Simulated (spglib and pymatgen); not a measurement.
## CsB$_{3}$PbF$_{12}$: a form to analyse

CsB3PbF12: monoclinic, a = 9.3508 Å, b = 10.1268 Å, c = 6.8653 Å, α = 90.00°, β = 91.22°, γ = 90.00°.

**Question.** Give the spacings of the planes (223) and (-2 3 0) and the angle between them.

**Answer.** d(223) = 1.891 Å, d(-2 3 0) = 2.737 Å, angle between normals 86.8°; both lie in the zone [-9 -6 10].

**Question.** Give the spacings of the planes (-2 1 3) and (-1 3 1) and the angle between them.

**Answer.** d(-2 1 3) = 2.030 Å, d(-1 3 1) = 2.890 Å, angle between normals 48.0°; both lie in the zone [-8 -1 -5].

**Question.** Give the spacings of the planes (-2 3 3) and (3 -2 0) and the angle between them.

**Answer.** d(-2 3 3) = 1.766 Å, d(3 -2 0) = 2.654 Å, angle between normals 125.6°; both lie in the zone [6 9 -5].

The structure is the DFT-relaxed one (GGA, GGA+U or r2SCAN) of Materials Project entry mp-1004528. By spglib and pymatgen, symprec 0.01 Å.
